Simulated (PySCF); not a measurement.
Gas-phase reaction: 3 GeHCl3 ⇌ 2 GeCl3 + Cl2 + GeH3Cl

Computed with PySCF and rigid-rotor harmonic-oscillator thermochemistry at 1 bar. † marks an energy on the PBE0/def2-TZVP geometry and frequencies; other levels use their own. 6-31G* has spherical d functions here. Open shells (unrestricted): GeCl3 (multiplicity 2); the rest are closed-shell singlets. Ge: all electrons, no relativistic terms. GeCl3: computed as isolated molecules; such fragments, hydroxides, amides, oligomers or adducts are transient or little studied in the gas.

PBE0/def2-TZVP gives ΔH°(298 K) = 515 kJ.

### Question
What do PBE/def2-SVP, HF/6-31G*, PBE/def2-TZVP† give?

### Answer
PBE/def2-SVP: 499 kJ; HF/6-31G*: 508 kJ; PBE/def2-TZVP†: 477 kJ. For scale, ΔH°(298 K) is 515 kJ at this level, 534 kJ at ωB97M-V/def2-TZVP†, and runs from 387 to 593 kJ over the 19 levels computed († marks an energy on the PBE0/def2-TZVP geometry).
